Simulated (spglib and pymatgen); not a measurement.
Here is the system:

```
CELL_PARAMETERS angstrom
      0.00000     4.36745     4.36745
      4.36745     0.00000     4.36745
      4.36745     4.36745     0.00000
ATOMIC_POSITIONS crystal
  Ba 0.25000 0.25000 0.25000
  Ba 0.75000 0.75000 0.75000
  Pr 0.50000 0.50000 0.50000
  Ta 0.00000 0.00000 0.00000
  O  0.76968 0.23032 0.23032
  O  0.23032 0.76968 0.76968
  O  0.23032 0.76968 0.23032
  O  0.76968 0.23032 0.76968
  O  0.23032 0.23032 0.76968
  O  0.76968 0.76968 0.23032
```

Question: Reduce this cell to its standard setting and name the space group.

Answer: Cubic, point group m-3m, Pearson symbol cF40; the primitive cell holds 10 atoms. Sites, in one of the equivalent choices of origin:

Space group Fm-3m (No. 225); a = b = c = 8.735 Å, α = β = γ = 90.00°

| atom | site | symmetry | x | y | z |
|---|---|---|---|---|---|
| Ba | 8c | -43m | 0.2500 | 0.2500 | 0.2500 |
| Pr | 4b | m-3m | 0.5000 | 0.5000 | 0.5000 |
| Ta | 4a | m-3m | 0.0000 | 0.0000 | 0.0000 |
| O | 24e | 4m.m | 0.0000 | 0.0000 | 0.2303 |

Structure: Materials Project mp-1205670, relaxed with DFT. Worked out with spglib and pymatgen to 0.01 Å.
